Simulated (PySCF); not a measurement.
Gas-phase reaction: 3 TaOCl3 + 3 Cl2 = 3 TaCl5 + O3

Energies from PySCF (xtb for GFN2), thermal terms from the rigid-rotor harmonic-oscillator model, ideal gas at 1 bar. † marks an energy on the PBE0/def2-TZVP geometry and frequencies; other levels use their own. All species are closed-shell singlets. Ta: scalar-relativistic def2 core potential, no spin-orbit coupling. The harmonic model lacks anharmonicity and excited electronic states, which grow with temperature; levels with a mode under 35 cm⁻¹ are left out. Strong static correlation: O3. Soft modes under 120 cm⁻¹ make the harmonic entropy rough for TaOCl3, TaCl5.

ΔH° and ΔS° at 298 K: GFN2-xTB -283 kJ, -280 J/K; PBE/def2-SVP 23 kJ, -302 J/K; PBE0/def2-QZVP† 162 kJ, -297 J/K; PBE0/def2-SVP† 56 kJ, -297 J/K.

Question: With the heat capacities included, give log10 K (1 bar) at 500, 600, 800, 1400, 2500 K from GFN2-xTB, PBE/def2-SVP, PBE0/def2-QZVP†, PBE0/def2-SVP†.

Answer: 
```
T (K)  GFN2-xTB  PBE/def2-SVP  PBE0/def2-QZVP†  PBE0/def2-SVP†
-----  --------  ------------  ---------------  --------------
500        15.1         -18.1            -32.4           -21.2
600        10.2         -17.6            -29.5           -20.2
800         4.2         -16.9            -25.7           -18.8
1400       -3.3         -15.9            -20.8           -16.8
2500       -7.4         -15.0            -17.6           -15.4
```
